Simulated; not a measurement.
Input (BHLYP/def2-TZVPD):

Input for the program:
```yaml
crystal:
  periodic: [false, false, false]
  atoms:
    - {symbol: Bi, position_ang: [-0.25936826, -0.14047736, 0.35475257]}
    - {symbol: Cl, position_ang: [-0.27877501, 1.98066989, -0.88423080]}
    - {symbol: Cl, position_ang: [1.54510241, -1.29480986, -0.84779644]}
basis:
  gaussian:
    orbitals: def2-TZVPD
hamiltonian:
  xc: {name: BHLYP}
total_charge: -1
```

Output:

```
WARN dft: RAYON_NUM_THREADS=1 ignored (pool sized by the plan → 1); use --threads N
Functional definition: BHLYP
integrals: 0.08 GiB planned
1166 factors; their error is unknown
mean field: 0.68 GiB planned
mean field evaluation 1: about -30886.4598 eV, gradient 1.7e1 eV
mean field evaluation 2: about -30886.5275 eV, gradient 1.7e1 eV
mean field evaluation 4: about -30887.0210 eV, gradient 5.0e-1 eV
mean field evaluation 8: about -30887.3401 eV, gradient 4.5e-1 eV
mean field evaluation 16: about -30887.3402 eV, gradient 4.0e-5 eV
mean field -30887.34020928 eV, -1135.0888164999 hartree, gradient 4.0e-5 eV, S^2 0.000000; 0 other end points of the search recorded, 0 dependent functions left out
reference -30887.34035802 eV, -1135.0888219660 hartree; 29, 29 occupied and 119, 119 virtual orbitals, 1166 factors
Total energy: -30887.34035802 eV, -1135.0888219660 hartree
```
